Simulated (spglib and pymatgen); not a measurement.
## Sr(IO$_{3}$)$_{2}$: one structure

The cell below is in an arbitrary setting: basis, origin, orientation and order of atoms are not standard.

```cif
data_I4O12Sr2
_chemical_formula_sum 'I4 O12 Sr2'
_space_group_name_H-M_alt 'P 1'
_space_group_IT_number 1
_cell_length_a 17.89364
_cell_length_b 7.19186
_cell_length_c 7.96461
_cell_angle_alpha 123.623
_cell_angle_beta 90.000
_cell_angle_gamma 38.849
loop_
_space_group_symop_operation_xyz
  'x, y, z'
loop_
_atom_site_label
_atom_site_type_symbol
_atom_site_fract_x
_atom_site_fract_y
_atom_site_fract_z
_atom_site_occupancy
I1 I 0.48080 0.46729 0.43380 1
I2 I 0.39342 0.90725 0.15378 1
I3 I 0.89342 0.90725 0.59348 1
I4 I 0.98080 0.46729 0.87350 1
O1 O 0.76489 0.35851 0.01057 1
O2 O 0.17527 0.34737 0.45274 1
O3 O 0.26489 0.35851 0.18795 1
O4 O 0.10933 0.01603 0.83933 1
O5 O 0.69895 0.02717 0.29264 1
O6 O 0.33109 0.12075 0.68126 1
O7 O 0.60933 0.01603 0.01671 1
O8 O 0.54313 0.25379 0.74778 1
O9 O 0.19895 0.02717 0.57454 1
O10 O 0.67527 0.34737 0.73464 1
O11 O 0.04313 0.25379 0.34602 1
O12 O 0.83109 0.12075 0.27950 1
Sr1 Sr 0.43711 0.18727 0.91042 1
Sr2 Sr 0.93711 0.18727 0.11686 1
```

**Question.** Find the space group, the conventional cell and the occupied Wyckoff positions.

**Answer.** Monoclinic, point group 2/m, Pearson symbol mS36; the primitive cell holds 18 atoms. Sites, in one of the equivalent choices of origin:

Space group C2/c (No. 15); a = 11.977 Å, b = 7.965 Å, c = 7.921 Å, α = 90.00°, β = 126.92°, γ = 90.00°

| atom | site | symmetry | x | y | z |
|---|---|---|---|---|---|
| Sr | 4e | 2 | 0.0000 | 0.3532 | 0.2500 |
| I | 8f | 1 | 0.1837 | 0.0302 | 0.7063 |
| O | 8f | 1 | 0.0866 | 0.1613 | 0.0778 |
| O | 8f | 1 | 0.1818 | 0.1090 | 0.4882 |
| O | 8f | 1 | 0.3607 | 0.0491 | 0.3560 |

The structure is the DFT-relaxed one (GGA, GGA+U or r2SCAN) of Materials Project entry mp-754521. Analysis: spglib and pymatgen, 0.01 Å.
